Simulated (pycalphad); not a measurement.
CALPHAD calculation (pycalphad, COST 507 light-alloy database (1999)), 1 atm. The data set is of 1999 and partly superseded. Amounts are mole fractions of atoms.

### Question
Give the equilibrium state of Al-15.64Zr (wt.%) at 1127 °C.

### Answer
LIQUID, fraction 0.843, with 4.9 Zr wt.%; AL3ZR, fraction 0.157, with 53.0 Zr wt.%.

### Question
Give the equilibrium state of Al-15.64Zr (wt.%) at 477 °C.

### Answer
```
T = 750.00 K, P = 101325 Pa, N = 1 mol of atoms
G = -35237 J/mol, H = 3884 J/mol, S = 52.16 J/(mol K)  (SER reference)
chemical potentials (J/mol): Al -27473, Zr -176779
phase             fraction      x(Al)      x(Zr)
FCC_A1              0.7925     0.9999   0.000142
AL3ZR               0.2075     0.7500     0.2500
```

Database names, with the compositions (at.%) that they take in these runs: AL3ZR: Al 75 Zr 25. FCC_A1 is fcc.
